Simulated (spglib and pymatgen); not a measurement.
# Yb$_{2}$C$_{3}$ in I-43d

Space group I-43d (No. 220); a = b = c = 8.3476 Å, α = β = γ = 90.00°

```tsv
atom	site	symmetry	x	y	z
Yb	16c	.3.	0.0566	0.0566	0.0566
C	24d	2..	0.0000	0.2500	0.2976
```

### Question
Expand the sites to the full conventional cell.

### Answer
40 atoms, in fractional coordinates:

```json
[
 {"atom": "Yb", "x": "0.0566", "y": "0.0566", "z": "0.0566"},
 {"atom": "Yb", "x": "0.0566", "y": "0.9434", "z": "0.4434"},
 {"atom": "Yb", "x": "0.1934", "y": "0.3066", "z": "0.6934"},
 {"atom": "Yb", "x": "0.1934", "y": "0.6934", "z": "0.8066"},
 {"atom": "Yb", "x": "0.3066", "y": "0.3066", "z": "0.3066"},
 {"atom": "Yb", "x": "0.3066", "y": "0.6934", "z": "0.1934"},
 {"atom": "Yb", "x": "0.4434", "y": "0.0566", "z": "0.9434"},
 {"atom": "Yb", "x": "0.4434", "y": "0.9434", "z": "0.5566"},
 {"atom": "Yb", "x": "0.5566", "y": "0.4434", "z": "0.9434"},
 {"atom": "Yb", "x": "0.5566", "y": "0.5566", "z": "0.5566"},
 {"atom": "Yb", "x": "0.6934", "y": "0.1934", "z": "0.3066"},
 {"atom": "Yb", "x": "0.6934", "y": "0.8066", "z": "0.1934"},
 {"atom": "Yb", "x": "0.8066", "y": "0.1934", "z": "0.6934"},
 {"atom": "Yb", "x": "0.8066", "y": "0.8066", "z": "0.8066"},
 {"atom": "Yb", "x": "0.9434", "y": "0.4434", "z": "0.0566"},
 {"atom": "Yb", "x": "0.9434", "y": "0.5566", "z": "0.4434"},
 {"atom": "C", "x": "0.0000", "y": "0.2500", "z": "0.2976"},
 {"atom": "C", "x": "0.0000", "y": "0.2500", "z": "0.4524"},
 {"atom": "C", "x": "0.0000", "y": "0.7500", "z": "0.0476"},
 {"atom": "C", "x": "0.0000", "y": "0.7500", "z": "0.2024"},
 {"atom": "C", "x": "0.0476", "y": "0.0000", "z": "0.7500"},
 {"atom": "C", "x": "0.2024", "y": "0.0000", "z": "0.7500"},
 {"atom": "C", "x": "0.2500", "y": "0.2976", "z": "0.0000"},
 {"atom": "C", "x": "0.2500", "y": "0.4524", "z": "0.0000"},
 {"atom": "C", "x": "0.2500", "y": "0.5476", "z": "0.5000"},
 {"atom": "C", "x": "0.2500", "y": "0.7024", "z": "0.5000"},
 {"atom": "C", "x": "0.2976", "y": "0.0000", "z": "0.2500"},
 {"atom": "C", "x": "0.4524", "y": "0.0000", "z": "0.2500"},
 {"atom": "C", "x": "0.5000", "y": "0.2500", "z": "0.5476"},
 {"atom": "C", "x": "0.5000", "y": "0.2500", "z": "0.7024"},
 {"atom": "C", "x": "0.5000", "y": "0.7500", "z": "0.7976"},
 {"atom": "C", "x": "0.5000", "y": "0.7500", "z": "0.9524"},
 {"atom": "C", "x": "0.5476", "y": "0.5000", "z": "0.2500"},
 {"atom": "C", "x": "0.7024", "y": "0.5000", "z": "0.2500"},
 {"atom": "C", "x": "0.7500", "y": "0.0476", "z": "0.0000"},
 {"atom": "C", "x": "0.7500", "y": "0.2024", "z": "0.0000"},
 {"atom": "C", "x": "0.7500", "y": "0.7976", "z": "0.5000"},
 {"atom": "C", "x": "0.7500", "y": "0.9524", "z": "0.5000"},
 {"atom": "C", "x": "0.7976", "y": "0.5000", "z": "0.7500"},
 {"atom": "C", "x": "0.9524", "y": "0.5000", "z": "0.7500"}
]
```

Coordinates from mp-9546 of the Materials Project (computed, not measured). Worked out with spglib and pymatgen to 0.01 Å.
